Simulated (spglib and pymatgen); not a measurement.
Zr4NiP in P4/mcc

Space group P4/mcc (No. 124); a = b = 6.483 Å, c = 5.355 Å, α = β = γ = 90.00°

```json
[
 {"atom": "Zr", "site": "8m", "symmetry": "m..", "x": "0.1615", "y": "0.3384", "z": "0.0000"},
 {"atom": "Ni", "site": "2a", "symmetry": "422", "x": "0.0000", "y": "0.0000", "z": "0.2500"},
 {"atom": "P", "site": "2c", "symmetry": "422", "x": "0.5000", "y": "0.5000", "z": "0.2500"}
]
```

Question: How many optical modes are there at Γ, of which symmetry, and which show in IR and Raman spectra?

Answer: Point group 4/mmm, 12 atoms in the primitive cell, 36 modes. Γ = 2A1g + 4A2g + 2B1g + 2B2g + 4Eg + A1u + 3A2u + B1u + B2u + 6Eu. Acoustic: A2u + Eu. IR active: 2A2u + 5Eu. Raman active: 2A1g + 2B1g + 2B2g + 4Eg. Silent: 4A2g + A1u + B1u + B2u. (Labels as in phonopy's character tables, standard setting.)

The structure is the DFT-relaxed one (GGA, GGA+U or r2SCAN) of Materials Project entry mp-1103567. Worked out with spglib and pymatgen to 0.01 Å.
